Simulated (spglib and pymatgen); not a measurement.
## Lu(Al₂Cu)₄ structure problem

A powder of Lu(Al2Cu)4 is tetragonal.

Simulated powder pattern, Ag Kα, λ = 0.560885 Å (kinematic, ideal powder, no thermal factors, no anomalous dispersion; the 18 strongest lines at most, above 1 %, up to 2θ = 30°):

```tsv
2θ (°)	I/Imax (%)
5.22	40
7.36	38
10.43	54
10.45	49
11.69	23
12.80	40
14.75	100
14.79	69
14.81	63
16.51	16
17.33	17
19.62	16
20.96	43
23.43	19
23.51	18
25.76	27
25.78	17
29.84	21
```

Problem. What lattice and cell parameters give these lines?

Solution. Centring I, a = b = 8.706 Å, c = 5.052 Å, α = β = γ = 90.00°. Lines: 5.22° (110), 7.36° (101), 10.43° (211), 10.45° (220), 11.69° (310), 12.80° (301), 14.75° (202), 14.79° (321), 14.81° (400), 16.51° (222), 17.33° (312), 19.62° (431)+(501), 20.96° (422), 23.43° (323), 23.51° (620), 25.76° (602), 25.78° (631), 29.84° (642). The structure behind the pattern has space group I4/mmm (No. 139); the lines alone need not fix it.

The structure is the DFT-relaxed one (GGA, GGA+U or r2SCAN) of Materials Project entry mp-1103511. Worked out with spglib and pymatgen to 0.01 Å.
